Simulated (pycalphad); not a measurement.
An equivalent pycalphad script:

```python
from pycalphad import Database, equilibrium, calculate, variables as v
import numpy as np
db = Database('COST507.tdb')
comps = ['AL', 'W', 'VA']
phases = ['AL12W', 'AL2W', 'AL4W', 'AL5W', 'AL77W23', 'AL7W3', 'BCC_A2', 'FCC_A1', 'LIQUID']
eq = equilibrium(db, comps, phases, {v.X('W'): 0.197, v.T: np.arange(1850, 499, -25), v.P: 101325, v.N: 1}, output=['HM', 'SM'])
```

CALPHAD calculation (pycalphad, COST 507 light-alloy database (1999)), 1 atm. The database dates from 1999; later assessments differ in places, in temperatures and in the compounds included. Phase fractions are per mole of atoms. Kinetics are ignored, which matters at the lower temperatures.

Results at three of the temperatures:

```
T = 1100.00 K, P = 101325 Pa, N = 1 mol of atoms
G = -58276 J/mol, H = 11734 J/mol, S = 63.65 J/(mol K)  (SER reference)
chemical potentials (J/mol): Al -50708, W -89123
phase             fraction      x(Al)       x(W)
AL4W                0.9100     0.8000     0.2000
AL5W                0.0900     0.8333     0.1667
```

```
T = 875.00 K, P = 101325 Pa, N = 1 mol of atoms
G = -44740 J/mol, H = 4582 J/mol, S = 56.37 J/(mol K)  (SER reference)
chemical potentials (J/mol): Al -36514, W -78269
phase             fraction      x(Al)       x(W)
AL4W                0.9100     0.8000     0.2000
AL5W                0.0900     0.8333     0.1667
```

```
T = 800.00 K, P = 101325 Pa, N = 1 mol of atoms
G = -40614 J/mol, H = 2284 J/mol, S = 53.62 J/(mol K)  (SER reference)
chemical potentials (J/mol): Al -32183, W -74981
phase             fraction      x(Al)       x(W)
AL4W                0.9100     0.8000     0.2000
AL5W                0.0900     0.8333     0.1667
```

Changes of the phase set, refined by bisection:

| T (K) | phases above | phases below |
|---|---|---|
| 1742.8 | liquid | AL2W + liquid |
| 1706.9 | AL2W + liquid | AL7W3 + liquid |
| 1648.2 | AL7W3 + liquid | AL77W23 + liquid |
| 1604.2 | AL77W23 + liquid | AL4W + liquid |
| 1149.6 | AL4W + liquid | AL4W + AL5W |

Database names, with the compositions (at.%) that they take in these runs: AL2W: Al 67 W 33; AL7W3: Al 70 W 30; AL77W23: Al 77 W 23; AL4W: Al 80 W 20; AL5W: Al 83 W 17.
